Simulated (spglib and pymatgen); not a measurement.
# BaCeO₃: a form to analyse

```
CELL_PARAMETERS angstrom
      6.24763     0.00000     0.00000
      0.00000     8.81259     0.00000
      0.00000     0.00000     6.25974
ATOMIC_POSITIONS crystal
  Ba 0.02335 0.25000 0.50670
  Ba 0.97665 0.75000 0.49330
  Ba 0.47665 0.75000 0.00670
  Ba 0.52335 0.25000 0.99330
  Ce 0.50000 0.00000 0.50000
  Ce 0.00000 0.00000 0.00000
  Ce 0.00000 0.50000 0.00000
  Ce 0.50000 0.50000 0.50000
  O  0.48268 0.25000 0.42523
  O  0.51732 0.75000 0.57477
  O  0.01732 0.75000 0.92523
  O  0.98268 0.25000 0.07477
  O  0.27832 0.04043 0.77751
  O  0.72168 0.95957 0.22249
  O  0.22168 0.95957 0.27751
  O  0.77832 0.04043 0.72249
  O  0.77832 0.45957 0.72249
  O  0.22168 0.54043 0.27751
  O  0.72168 0.54043 0.22249
  O  0.27832 0.45957 0.77751
```

Question: Give the reciprocal lattice vectors (with 2π) and the volume of the Brillouin zone.

Answer: rows in 1/Å:
```
1.0057  0.0000  0.0000
0.0000  0.7130  0.0000
0.0000  0.0000  1.0037
```

Zone volume 0.7197 Å⁻³.

Question: How many irreducible k-points remain of a Γ-centred 4×3×4 mesh, with time reversal?

Answer: 18 of 48.

Coordinates from mp-3187 of the Materials Project (computed, not measured). Analysis: spglib and pymatgen, 0.01 Å.
